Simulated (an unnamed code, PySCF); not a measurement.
Na₃, SMILES [Na][Na][Na] (connectivity only; charge and spin as stated), neutral, multiplicity 2. Atoms are numbered in the order given.

```xyz
3

Na     0.0000    -2.2341     0.7717
Na     0.0000     2.2341     0.7717
Na     0.0000     0.0000    -1.5434
```
Charge 0, spin multiplicity 2.

Coordinates come from a B3LYP-D3(BJ)/def2-TZVP optimisation.

Two levels are set side by side: PBE-D3(BJ)/def2-TZVP (unnamed code) and B3LYP-D3(BJ)/def2-TZVP (unnamed code). Each level has its own optimised geometry; the coordinates shown are those of the second. Frequencies come from the Hessian of PySCF at each geometry. Differences are taken from unrounded values.

```tsv
quantity	B3LYP-D3(BJ)
mean bond length (Å)	3.217
bond Na1–Na3 (Å)	3.217
bond Na2–Na3 (Å)	3.217
highest harmonic wavenumber (cm⁻¹)	132
mean harmonic wavenumber (cm⁻¹)	90
zero-point energy (kcal/mol)	0.39
```

Q: What does PBE-D3(BJ) give, and how far is it from B3LYP-D3(BJ)? (Estimate from the structure and the level; the computed values follow.)

A: 
| quantity | PBE-D3(BJ) | PBE-D3(BJ) minus B3LYP-D3(BJ) |
|---|---|---|
| mean bond length (Å) | 3.242 | 0.025 |
| bond Na1–Na3 (Å) | 3.242 | 0.025 |
| bond Na2–Na3 (Å) | 3.242 | 0.025 |
| highest harmonic wavenumber (cm⁻¹) | 137 | 5 |
| mean harmonic wavenumber (cm⁻¹) | 95 | 4 |
| zero-point energy (kcal/mol) | 0.41 | 0.02 |

GGA bonds tend to be longer and softer than those of functionals with exact exchange. Differences between two approximate levels are no errors against the true value.
